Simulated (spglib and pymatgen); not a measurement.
```
CELL_PARAMETERS angstrom
      4.69547     2.71093     2.44694
     -4.69547     2.71093     2.44694
      0.00000    -5.42186     2.44694
ATOMIC_POSITIONS crystal
  Ce 0.00000 0.00000 0.00000
  Co 0.86616 0.50000 0.13384
  Co 0.13384 0.50000 0.86616
  Co 0.13384 0.86616 0.50000
  Co 0.86616 0.13384 0.50000
  Co 0.50000 0.13384 0.86616
  Co 0.50000 0.86616 0.13384
  Co 0.81495 0.54261 0.54261
  Co 0.18505 0.45739 0.45739
  Co 0.54261 0.81495 0.54261
  Co 0.45739 0.18505 0.45739
  Co 0.54261 0.54261 0.81495
  Co 0.45739 0.45739 0.18505
  B  0.32656 0.77021 0.77021
  B  0.67344 0.22979 0.22979
  B  0.77021 0.32656 0.77021
  B  0.22979 0.67344 0.22979
  B  0.77021 0.77021 0.32656
  B  0.22979 0.22979 0.67344
```

### Question
Write the same structure as an XYZ file.

### Answer

```xyz
19
Lattice="4.6955 2.7109 2.4469 -4.6955 2.7109 2.4469 0.0000 -5.4219 2.4469" Properties=species:S:1:pos:R:3 pbc="T T T"
Ce     4.6955     2.7109     2.4469
Co     1.7193     2.9779     3.6704
Co    -1.7193    -2.9779     3.6704
Co    -3.4386     0.0000     3.6704
Co     3.4386     0.0000     3.6704
Co     1.7193    -2.9779     3.6704
Co    -1.7193     2.9779     3.6704
Co     1.2788     0.7383     4.6496
Co    -1.2788    -0.7383     2.6912
Co    -1.2788     0.7383     4.6496
Co     1.2788    -0.7383     2.6912
Co     0.0000    -1.4766     4.6496
Co     0.0000     1.4766     2.6912
B     -2.0832    -1.2027     4.5684
B      2.0832     1.2027     2.7724
B      2.0832    -1.2027     4.5684
B     -2.0832     1.2027     2.7724
B      0.0000     2.4054     4.5684
B      0.0000    -2.4054     2.7724
```

Structure: Materials Project mp-1205398, relaxed with DFT. By spglib and pymatgen, symprec 0.01 Å.
